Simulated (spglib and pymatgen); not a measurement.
Space group P4/mmm (No. 123); a = b = 3.9966 Å, c = 10.5884 Å, α = β = γ = 90.00°

```json
[
 {"atom": "La", "site": "1a", "symmetry": "4/mmm", "x": "0.0000", "y": "0.0000", "z": "0.0000"},
 {"atom": "Pr", "site": "1d", "symmetry": "4/mmm", "x": "0.5000", "y": "0.5000", "z": "0.5000"},
 {"atom": "Mn", "site": "4i", "symmetry": "2mm.", "x": "0.0000", "y": "0.5000", "z": "0.2506"},
 {"atom": "Si", "site": "2h", "symmetry": "4mm", "x": "0.5000", "y": "0.5000", "z": "0.1286"},
 {"atom": "Si", "site": "2g", "symmetry": "4mm", "x": "0.0000", "y": "0.0000", "z": "0.3736"}
]
```

All Pr atoms are moved by 0.15 Å along [110], the rest is kept.

Q: What space group results, and how do the sites split?

A: Orthorhombic, point group mm2 (order 4, from 16), Pearson symbol oS20. Geometry alone; nothing is said of energy. Sites in one of the equivalent settings:

Space group Amm2 (No. 38); a = 10.588 Å, b = c = 5.652 Å, α = β = γ = 90.00°

```tsv
atom	site	symmetry	x	y	z
La	2a	mm2	0.0000	0.0000	0.0000
Pr	2b	mm2	0.5000	0.5000	0.0265
Mn	8f	1	0.2506	0.2500	0.2500
Si	4c	.m.	0.1286	0.0000	0.5000
Si	4c	.m.	0.3736	0.0000	0.0000
```

Structure: Materials Project mp-1222827, relaxed with DFT. Worked out with spglib and pymatgen to 0.01 Å.
